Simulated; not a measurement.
# Relaxing random alloy of the hcp Co-W line, x = 0.1875 (64 atoms), part 3 of 4

Aim: bring random alloy of the hcp Co-W line, x = 0.1875 (64 atoms) to a nearby minimum of the energy and see what moves.

Kohn-Sham DFT, PBE, PAW (set soft_2), plane waves.

The cell: 52 Co and 12 W. The host structure and its lattice constant were typed by rule, without a check against the phase diagram. Spin–orbit coupling is left out.

So far. Step 3 (Cell and atoms relaxed): The relaxation changed the energy by -56.7 meV/atom, and atoms moved by 0.094 Å r.m.s., 0.2 Å at most.

## (5) Single point at the relaxed geometry

The electronic structure is read at the final geometry, in a run of its own.

The input, input.yaml:

```yaml
crystal:
  lattice:
    - [10.23636, -0.02383, -0.0105]
    - [-5.13881, 8.89257, -0.01433]
    - [-0.00865, -0.01863, 8.25599]
  atoms:
    - { symbol: Co, position: [0.9953, 0.99885, 0.99805], spin: 1.7 }
    - { symbol: W, position: [0.08902, 0.1672, 0.23987] }
    - { symbol: W, position: [0.99369, 0.00349, 0.51139] }
    - { symbol: Co, position: [0.08459, 0.16811, 0.75627], spin: 1.7 }
    [... 54 atom lines left out ...]
    - { symbol: Co, position: [0.74044, 0.49086, 0.50389], spin: 1.7 }
    - { symbol: Co, position: [0.82781, 0.66035, 0.75227], spin: 1.7 }
    - { symbol: Co, position: [0.75142, 0.75545, 0.00254], spin: 1.7 }
    - { symbol: Co, position: [0.82731, 0.91764, 0.24814], spin: 1.7 }
    - { symbol: Co, position: [0.7471, 0.75153, 0.4979], spin: 1.7 }
    - { symbol: Co, position: [0.83139, 0.91968, 0.75639], spin: 1.7 }
magnetization:
  spin_polarized: true
kpoints:
  mp_grid: { grid: [2, 2, 2] }
hamiltonian:
  xc: pbe
scf:
  occupations: { method: fermi_dirac, width: 0.1 }
  lower_state_search: "off"
output:
  forces: true
  stress: true
  populations: true
  dos:
    method: { smearing: { sigma: 0.08 } }
    de: 0.05
    projected: { site_lists: { Co: [Co], W: [W] } }
  eigenvalues: true
  write_density: true
  write_potential: true
  volumetric_format: npy
```

Run with:

```console
$ dft run input.yaml --threads 10 --pin off --max-ram 102400MiB --backend cuda --events-out ev --progress --plain --runs-dir out
```

Numbers of over 12 decimals in the logs are rounded to 6 here.

What it wrote:

```text
[...]
GPU FFT provider: cuFFT
GPU libraries: cuBLAS 13.8.2, cuFFT 12.4.0, cuSOLVER 12.3.4
Crystal: 64 atoms, lattice volume = 750.507 Å³
Basis set: ecut = 420 eV, 14645 PW (Γ), exchange–correlation on 144×144×120 points (8 copies of the dense FFT grid, shifted against one another)
Bands: 685, of which v1, the nominal top of the filled ones, is band 526 counted from 1 (525 counted from 0)
Symmetry: 1 space group operations
[...]
k-points: 8
[...]
Starting moments: Σ|m| = 88.4 μB on 52 of 64 sites
[...]
GPU buffer pool allocated for 311040 grid points (all kernels)
[...]
SCF iter   1: F=—  HF=-391285.199828 eV  |F-HF|=—  |Δ(HF+E_count)|=         —  Δρ=2.63e-1 (↑9.38e-2 ↓2.63e-1)  dr2=2.64e3  dr2_m=7.16e1  M=41.778 μB ∫|m|=48.307 μB  β_m=0.30  ethr=3.10e-3  ⟨swp⟩=4.0  Hψ=31997  notcnv=0  defer=765
[...]
SCF iter  53: F=-391173.590454 eV  HF=-391173.590454 eV  |F-HF|=4.48e-8  |Δ(HF+E_count)|=   3.32e-9  Δρ=1.77e-6 (↑9.63e-7 ↓1.77e-6)  dr2=5.10e-8  dr2_m=3.31e-9  M=54.876 μB ∫|m|=65.856 μB  ethr=9.51e-12  ⟨swp⟩=5.1  Hψ=51446  notcnv=0
SCF 1 converged in 53 iterations: F = -391173.590454 eV  dr2 = 5.10e-8
[...]
SCF converged after 53 iterations
Magnetization: 54.8761 μB (553.4380 up, 498.5620 down)
Absolute magnetization: 65.8789 μB (∫|ρ↑−ρ↓|, with the PAW one-centre terms)
[...]
Per-site moments (μB) at R_I (Å): [(1.139420, 1.015724), (-0.158417, 1.012200), (-0.129565, 1.025411), (1.062131, 1.010280), (1.262052, 1.010280), [...]
Free energy (F): -391173.590454 eV
[...]
Internal energy: -391171.255353 eV  (E = F + TS)
E sigma→0 (E₀):  -391172.422903 eV
Entropy (-TS):   -2.335101 eV (-36.486 meV/atom)
Fermi energy:    19.708481 eV
[...]
--- Forces (eV/Å), atoms counted from 1 ---
  atom   1  Co     0.00628842    -0.00614102    -0.00215953
  atom   2  W     -0.00822157     0.00574996    -0.00462428
  atom   3  W     -0.00125627    -0.00761318    -0.00336399
  atom   4  Co    -0.00404744     0.00638318    -0.00352226
  atom   5  Co     0.00183189    -0.00044164    -0.00256209
  atom   6  W      0.00142637    -0.00572781     0.00649919
  atom   7  Co    -0.00148444    -0.00103739    -0.00589184
  atom   8  Co     0.00366205    -0.00419656    -0.00024518
  atom   9  Co     0.00136519     0.00539520    -0.00244864
  atom  10  Co     0.00230213     0.00831888    -0.00721605
  atom  11  W      0.00057824     0.00004709    -0.00484012
  atom  12  Co    -0.01024623     0.00140219     0.00516907
  atom  13  W     -0.00664703    -0.00011171     0.00251602
  atom  14  Co     0.00555343     0.00026926     0.00401494
[...]
atom  63  Co     0.00608951     0.00088708     0.00156319
  atom  64  Co     0.00659140     0.00167237    -0.00349160
  max |Σ_I F_I| component: 2.30e-5 eV/Å
--- Stress (GPa, compression-positive) ---
        0.012705      -0.006816       0.002039
       -0.006817       0.021042       0.005808
        0.002039       0.005808       0.001906
  P = ⅓ Tr σ = 0.0119 GPa (0.119 kbar)
--- Band table (eV; the first three rows and the last of 16) ---
[...]
--- Löwdin populations: 64 sites ---
  site symbol       q [e]    m [muB]
     0     Co     16.7609     1.1325
     1      W     13.9970    -0.2786
     2      W     14.0105    -0.2235
[...]
63     Co     16.7727     1.1757
  spilling = 0.011649 (of n_electrons = 1052.000000)
```

Wall time 16 s (1 × NVIDIA H100 80GB HBM3 with 10 threads of AMD EPYC 7R13 (Zen 3), shared host); peak memory 2.6 GiB.

That memory is the host's; the program planned up to 29.3 GiB on the GPU.

Numbers from this run:

```
free energy                             : -391173.5905 eV
free energy per atom                    : -6112.0874 eV/atom
SCF cycles                              : 53
pressure                                : 0.01188 GPa
r.m.s. force component                  : 0.00438 eV/Å
longest force                           : 0.01728 eV/Å
Fermi energy                            : 19.71 eV
levels partly filled by over 2 per cent : 430
total moment                            : 54.88 μB
absolute moment                         : 65.88 μB
spilling of the projection              : 0.01165
```

Magnetic moments by element:

```
element  coordination  atoms  mean moment (μB)  spread   least     most
     Co           all     52              1.15   0.380   0.205     1.73
      W           all     12            -0.131  0.0508  -0.204  -0.0285
```

Density of states as counts of states in windows of 1 eV (from the Fermi level), total and the larger projections:

```
from (eV)  to (eV)  total up  total down   Co d   W d  Co s
      -10       -9       0.1         0.1    0.0   0.0   0.2
       -9       -8       1.3         1.5    0.0   0.0   1.9
       -8       -7       2.8         2.8    0.1   0.1   3.9
       -7       -6       4.7         4.5    0.5   0.5   6.2
       -6       -5      15.8        11.3    6.8   6.3  10.9
       -5       -4      37.6        21.8   33.7  14.0   8.9
       -4       -3      51.1        32.5   63.1  12.4   4.9
       -3       -2      69.6        46.9   99.0   9.6   3.4
       -2       -1      66.5        63.5  114.0   8.9   2.8
       -1        0      48.6        58.4   92.6   8.1   2.9
        0        1      21.2        54.5   59.4  10.6   2.7
        1        2      16.4        29.5   25.2  13.6   3.4
        2        3      14.3        18.5   10.2  14.6   3.7
        3        4      10.9        12.1    4.6   8.7   4.2
        4        5       8.4         9.2    2.5   4.0   4.0
```

The stored curve holds about 541 of the 1052 electrons; the rest, give or take the few that broadening carries across the Fermi level, lie in deeper levels below its range.

The levels nearest the highest filled one (over half full), pooled over k-points and spins:

```
level less the highest filled one (eV)  occupation
                               -0.0115       0.531
                               -0.0098       0.527
                               -0.0091       0.525
                                -0.009       0.525
                               -0.0065       0.519
                                     0       0.503
                                 0.002       0.498
                                0.0037       0.493
                                0.0037       0.493
                                0.0039       0.493
                                0.0074       0.484
                                 0.008       0.483
```

Spin density in the ab plane at fractional z = 0.001, with atoms of Co and W within 0.2 Å of it.

Values in e/Å³, 13 rows by 16 columns, each cell a mean:
```
0.5 0.0 0.0 0.5 0.4 0.0 0.0 0.7 0.7 0.0 0.1 1.0 0.7 0.0 0.1 0.9
0.0 0.0 0.0 0.0 0.0 0.0 0.0 0.0 0.0 0.0 0.0 0.0 0.0 0.0 0.0 0.0
0.0 0.0 0.0 0.1 0.9 0.2 0.0 0.4 1.8 0.2 0.0 0.2 1.2 0.1 0.0 0.0
0.0 0.0 0.0 1.0 1.5 0.0 0.0 1.1 1.5 0.1 0.0 0.9 1.0 0.0 0.0 0.0
0.0 0.0 0.0 0.1 0.0 0.0 0.0 0.0 0.0 0.0 0.0 0.0 0.0 0.0 0.0 0.0
0.3 0.1 0.0 0.1 0.5 0.2 0.0 0.1 0.6 0.2 0.0 0.1 0.4 0.1 0.0 0.1
1.3 0.0 0.0 0.7 1.7 0.1 0.0 0.8 2.2 0.1 0.0 1.6 2.0 0.1 0.0 1.3
0.0 0.0 0.0 0.1 0.0 0.0 0.0 0.1 0.1 0.0 0.0 0.2 0.1 0.0 0.0 0.1
0.2 0.1 0.0 0.0 0.1 0.1 0.0 0.0 0.2 0.1 0.0 0.0 0.2 0.1 0.0 0.0
1.9 0.1 0.0 0.6 2.0 0.2 0.0 1.3 3.2 0.2 0.0 1.3 3.0 0.2 0.0 1.2
0.2 0.0 0.0 0.4 0.3 0.0 0.1 0.6 0.3 0.0 0.0 0.6 0.3 0.0 0.1 0.5
0.0 0.0 0.0 0.0 0.1 0.0 0.0 0.0 0.1 0.1 0.0 0.0 0.1 0.0 0.0 0.0
1.6 0.1 0.0 0.6 2.0 0.2 0.0 0.6 2.6 0.3 0.0 0.9 2.6 0.2 0.0 0.7
```
Columns run along a (10.2 Å), rows up along b (10.3 Å). Atoms in or near the plane, at fractional coordinates: Co at (0.00, 0.00), Co at (0.99, 0.25), Co at (0.99, 0.50), W at (0.01, 0.76), Co at (0.25, 0.01), Co at (0.26, 0.25), Co at (0.26, 0.51), Co at (0.25, 0.75), Co at (0.51, 0.00), Co at (0.50, 0.25), Co at (0.51, 0.50), Co at (0.51, 0.76), Co at (0.75, 0.00), Co at (0.75, 0.25) and more.

Valence density in the ab plane at fractional z = 0.001, with atoms of Co and W within 0.2 Å of it. It is the smooth field of the valence electrons, not physical close to the nuclei.

Ten steps, logarithmic in the rise over the least value, from '_' (0 e/Å³) to '@' (41 e/Å³), each cell a mean:
```
%%==..__..==####++..____--**%%##--____::**%%##--____::**%%
--..____..::--::..______::----::______::====::______::====
__....________________________________________________....
::----..______......________..::::..______..::::..______..
++++==::____::++**==..____::**##**::____::++##**--____..==
++++==..__::##@@%%++..__::**@@@@**::__..++@@@@**::__..--++
++==::__..==%%@@**::____--**%%**::____::**%%##--____::==++
--..____..--++==::______::----..______..----::______..--==
..________....________________________________________....
::::..________..::::..______..::::..________......______..
**++--______--**##++::____..++##**--____..==**++::____..==
@@**::____::##@@@@++..__..++@@@@**::__..++@@@@**::__..++%%
##==..____--##%%**::____::**%%##--____--##@@##--____::**%%
::________::----..______::----::______::==++--______::====
______________________________________......__________..__
..::..__________....________..::::..________..::..________
**++--______::++**==..____::++**++::____..==**++::____..--
@@##--____::**@@@@++..__::**@@@@**::__..++@@@@##::__..==%%
%%==..____==##@@##::____--##@@##--____::**%%%%==____::**%%
--..____..--====::______::====::______::====--______::====
__________......__________..____________..____________....
..::..________::--::..______..::::..______..::::..________
**++--______--**##++..____::++##**::____..++##**::____..==
@@##--____--##@@%%==..__..++@@@@**::__..++@@@@**::__..==%%
```
Columns run along a (10.2 Å), rows up along b (10.3 Å). Atoms in or near the plane, at fractional coordinates: Co at (0.00, 0.00), Co at (0.99, 0.25), Co at (0.99, 0.50), W at (0.01, 0.76), Co at (0.25, 0.01), Co at (0.26, 0.25), Co at (0.26, 0.51), Co at (0.25, 0.75), Co at (0.51, 0.00), Co at (0.50, 0.25), Co at (0.51, 0.50), Co at (0.51, 0.76), Co at (0.75, 0.00), Co at (0.75, 0.25) and more.

The cell holds a total moment of 54.9 μB; no search proves this magnetic order the lowest. Within 0.4 eV of the Fermi level the largest share is Co d (81 % of the projected weight).

Local excerpt of 13 atoms (numbers count through the whole input) about Co25, picked at random; x, y, z are measured from there.

```
atom      x      y      z  distance (Å)  bonds  moment (μB)
Co25   0.00   0.00   0.00          0.00     12         0.92
  W6  -1.39  -0.70   1.90          2.46     12        -0.10
 W24   1.26  -0.89  -1.93          2.47     12        -0.16
Co26   0.00   1.45   2.00          2.47     12         0.99
Co29  -1.28   2.12   0.04          2.48     12         1.10
Co28  -0.03   1.44  -2.02          2.48     12         0.46
 Co8  -1.33  -0.79  -2.00          2.52     12         0.89
Co22   1.31  -0.82   2.03          2.55     12         0.98
Co45   1.23   2.23   0.02          2.55     12         1.45
Co41   2.58  -0.03   0.07          2.58     12         1.20
Co21   1.31  -2.32   0.05          2.67     12         1.00
 Co5  -1.36  -2.31  -0.05          2.68     12         1.26
 Co9  -2.69  -0.06  -0.05          2.69     12         1.01
```

The column of bonds counts only the pairs Co-Co within 3.12 Å, Co-W within 3.12 Å, W-W within 3.12 Å; other neighbours, such as metal atoms beside each other in a compound, aren't counted, and periodic images can show an atom twice.

## (6) Functional r2SCAN (500 eV)

The meta-GGA r2SCAN uses the kinetic energy density as well as the density and its gradient. Besides, the cutoff goes from 420 to 500 eV.

This step: Kohn-Sham DFT, r2SCAN, PAW (set soft_2), plane waves.

input.yaml, as its differences from that of step 5:

```diff
@@ -12,3 +12,3 @@
 hamiltonian:
-  xc: pbe
+  xc: r2scan
 scf:
@@ -25,4 +25 @@
   eigenvalues: true
-  write_density: true
-  write_potential: true
-  volumetric_format: npy
```

What it wrote:

```text
[...]
GPU FFT provider: cuFFT
GPU libraries: cuBLAS 13.8.2, cuFFT 12.4.0, cuSOLVER 12.3.4
Crystal: 64 atoms, lattice volume = 750.507 Å³
Basis set: ecut = 500 eV, 19013 PW (Γ), exchange–correlation on 300×300×256 points (64 copies of the dense FFT grid, shifted against one another)
Bands: 685, of which v1, the nominal top of the filled ones, is band 526 counted from 1 (525 counted from 0)
Symmetry: 1 space group operations
[...]
k-points: 8
[...]
Starting moments: Σ|m| = 88.4 μB on 52 of 64 sites
[...]
GPU buffer pool allocated for 360000 grid points (all kernels)
[...]
SCF iter   1: F=-389315.273102 eV  HF=-391690.934741 eV  |F-HF|=2.38e3  |Δ(HF+E_count)|=         —  Δρ=2.47e-1 (↑9.81e-2 ↓2.47e-1)  dr2=2.49e3  dr2_τ=7.65e0  dr2_m=5.41e1  M=48.627 μB ∫|m|=56.527 μB  β_m=0.30  ethr=3.10e-3  ⟨swp⟩=4.4  Hψ=32241  notcnv=0  defer=962
[...]
SCF iter   3: F=-390741.944443 eV  HF=-391613.308880 eV  |F-HF|=8.71e2  |Δ(HF+E_count)|=    1.68e1  Δρ=1.56e-1 (↑8.19e-2 ↓1.56e-1)  dr2=9.12e2  dr2_τ=1.95e0  dr2_m=1.20e1  M=59.458 μB ∫|m|=69.587 μB  β_m=0.30  ethr=3.10e-3  ⟨swp⟩=3.0  Hψ=23012  notcnv=0  defer=1327  κ⁻¹=4.8e-2(r=2)
[...]
SCF iter  12: F=-391596.416729 eV  HF=-391596.214908 eV  |F-HF|=2.02e-1  |Δ(HF+E_count)|=   1.79e-1  Δρ=1.28e-2 (↑1.28e-2 ↓1.24e-2)  dr2=4.65e-2  dr2_τ=3.96e-2  dr2_m=1.09e0  M=72.561 μB ∫|m|=90.125 μB  β_m=1.20  ethr=6.00e-6  ⟨swp⟩=2.1  Hψ=14303  notcnv=0  defer=1266
[...]
SCF iter  14: F=-391596.544451 eV  HF=-391596.363250 eV  |F-HF|=1.81e-1  |Δ(HF+E_count)|=   1.26e-1  Δρ=2.00e-3 (↑2.00e-3 ↓1.85e-3)  dr2=4.65e-2  dr2_τ=2.50e-4  dr2_m=1.00e-2  M=73.334 μB ∫|m|=92.338 μB  β_m=1.20  ethr=4.42e-6  ⟨swp⟩=2.2  Hψ=16994  notcnv=0  defer=1266  κ⁻¹=1.2e-1(r=2)
[...]
SCF iter  47: F=-391596.677933 eV  HF=-391596.677933 eV  |F-HF|=5.39e-8  |Δ(HF+E_count)|=   2.73e-7  Δρ=2.06e-6 (↑1.43e-6 ↓2.06e-6)  dr2=3.64e-8  dr2_τ=3.51e-10  dr2_m=9.16e-9  M=74.731 μB ∫|m|=94.092 μB  β_m=1.20  ethr=5.02e-12  ⟨swp⟩=3.0  Hψ=27648  notcnv=0  κ⁻¹=4.0e-3(r=8)
SCF iter  48: F=-391596.677933 eV  HF=-391596.677933 eV  |F-HF|=1.56e-8  |Δ(HF+E_count)|=   1.01e-7  Δρ=1.64e-6 (↑9.88e-7 ↓1.64e-6)  dr2=2.51e-8  dr2_τ=2.59e-10  dr2_m=5.39e-9  M=74.731 μB ∫|m|=94.094 μB  ethr=3.46e-12  ⟨swp⟩=3.0  Hψ=25895  notcnv=0
SCF 1 converged in 48 iterations: F = -391596.677933 eV  dr2 = 2.51e-8
[...]
this state was not tested for a lower state beside it, because the mixer in use, unlike msr1, does not test its closes by its own steps (another_mixer; see scf.mixing.algorithm and scf.lower_state_search)
SCF converged after 48 iterations
Magnetization: 74.7315 μB (563.3657 up, 488.6343 down)
Absolute magnetization: 94.1917 μB (∫|ρ↑−ρ↓|, with the PAW one-centre terms)
[...]
Per-site moments (μB) at R_I (Å): [(1.503504, 1.015724), (-0.122475, 1.012200), (-0.136436, 1.025411), (1.496498, 1.010280), (1.659885, 1.010280), [...]
Free energy (F): -391596.677933 eV
[...]
Internal energy: -391594.788465 eV  (E = F + TS)
E sigma→0 (E₀):  -391595.733199 eV
Entropy (-TS):   -1.889468 eV (-29.523 meV/atom)
Fermi energy:    19.678305 eV
[...]
Σ components = -391596.677933   (vs F -391596.677933, Δ=0.00e0)
--- Forces (eV/Å), atoms counted from 1 ---
  atom   1  Co    -0.09556762    -0.02964678    -0.11646121
  atom   2  W     -0.15901873     0.00783681     0.27753482
  atom   3  W      0.12062184     0.04774117    -0.29253653
  atom   4  Co    -0.26670469    -0.04182886     0.07742423
[...]
atom  64  Co     0.14000015     0.18645046     0.21327519
  max |Σ_I F_I| component: 4.71e-5 eV/Å
--- Stress (GPa, compression-positive) ---
       -3.103672      -0.228367      -0.187002
       -0.228367      -3.323159      -0.052329
       -0.187002      -0.052331      -0.534850
  P = ⅓ Tr σ = -2.3206 GPa (-23.206 kbar)
--- Band table (eV; the first three rows and the last of 16) ---
[...]
--- Löwdin populations: 64 sites ---
  site symbol       q [e]    m [muB]
     0     Co     16.7410     1.4790
     1      W     14.0690    -0.2359
     2      W     14.0711    -0.2488
[...]
63     Co     16.7339     1.6396
  spilling = 0.012718 (of n_electrons = 1052.000000)
```

Wall time 28 s (1 × NVIDIA H100 80GB HBM3 with 10 threads); peak memory 3 GiB.

That memory is the host's; the program planned up to 31.1 GiB on the GPU.

The program notes that the stability of the SCF solution was not settled.

Geometry and reference: those of the single point at the relaxed geometry.

Forces differ from those of the single point at the relaxed geometry by 178 meV/Å r.m.s.; the pressure by -2.3 GPa. The magnetic state differs (moment 74.7 against 54.9 μB, single sites by up to 0.8 μB), so this needn't be the setting's effect alone.

(Part 3 of 4 ends here.)

[Logs are printed without paths, hosts, clocks, repeated set-up lines and the standing remarks that a program may print on its own settings, such as how far it seeks lower states.]

[Hosts, paths, dates, database ids (printed as entryN), source tags and the programs' standing remarks are cut or masked in the printed files.]
